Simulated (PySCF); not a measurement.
Gas-phase reaction: SnCl4 + SnF4 + 2 HCl = 2 SnHCl3 + 2 F2

Computed with PySCF and rigid-rotor harmonic-oscillator thermochemistry at 1 bar. † marks an energy on the PBE0/def2-TZVP geometry and frequencies; other levels use their own. MP2 freezes the core. All species are closed-shell singlets. B3LYP is the form with VWN-RPA correlation. Sn: scalar-relativistic def2 core potential, no spin-orbit coupling. SnHCl3: computed as isolated molecules; such fragments, hydroxides, amides, oligomers or adducts are transient or little studied in the gas. MP2 isn't extrapolated to the basis-set limit; its ΔH°(298 K) is 1089.6 kJ in def2-SVP and 1116.7 kJ in def2-TZVPP. The harmonic model lacks anharmonicity and excited electronic states, which grow with temperature; levels with a mode under 35 cm⁻¹ are left out. Soft modes under 120 cm⁻¹ make the harmonic entropy rough for SnCl4, SnHCl3.

| level | ΔE electronic, kJ | ΔH°(298 K), kJ | ΔS°(298 K), J/K | ΔG°(1800 K), kJ |
|---|---|---|---|---|
| B3LYP/def2-TZVP† | 1045 | 1040 | 29 | 994 |
| BLYP/def2-TZVP† | 1014 | 1009 | 29 | 963 |
| MP2/def2-SVP† | 1095 | 1090 | 29 | 1044 |
| PBE/def2-SVP | 937 | 931 | 27 | 888 |
| PBE/def2-TZVP† | 1003 | 998 | 29 | 952 |
| PBE0/def2-SVP† | 966 | 961 | 29 | 916 |
| r2SCAN/def2-TZVP† | 1052 | 1046 | 29 | 1001 |
| LDA/def2-TZVP† | 1020 | 1015 | 29 | 969 |
| ωB97M-V/def2-TZVP† | 1052 | 1047 | 29 | 1001 |
ΔH° is lowest at PBE/def2-SVP and highest at MP2/def2-SVP†. No reference value is set beside these.
